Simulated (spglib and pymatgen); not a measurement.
# Ni₂As₂O₇: one structure

Space group C2/m (No. 12); a = 6.4413 Å, b = 8.6835 Å, c = 4.8305 Å, α = γ = 90.00°, β = 101.53°

```tsv
atom	site	symmetry	x	y	z
Ni	4h	2	0.5000	0.1881	0.5000
As	4i	m	0.2575	0.5000	0.1034
O	2a	2/m	0.0000	0.0000	0.0000
O	4i	m	0.4083	0.0000	0.2271
O	8j	1	0.2619	0.3320	0.2899
```

Q: Treat the ions as point charges Ni +2, As +5, O -2: what are the Madelung potentials and the lattice sum per formula unit?

A: Ewald energy -509.74 eV per Ni2As2O7 (-49182 kJ/mol). Potentials: Ni (4h) -26.70 V, As (4i) -53.30 V, O (2a) 32.18 V, O (4i) 27.56 V, O (8j) 25.63 V (zero of potential: the cell average). This is the point-charge term alone, without repulsion, polarisation or covalency.

Structure: Materials Project mp-22754, relaxed with DFT. By spglib and pymatgen, symprec 0.01 Å.
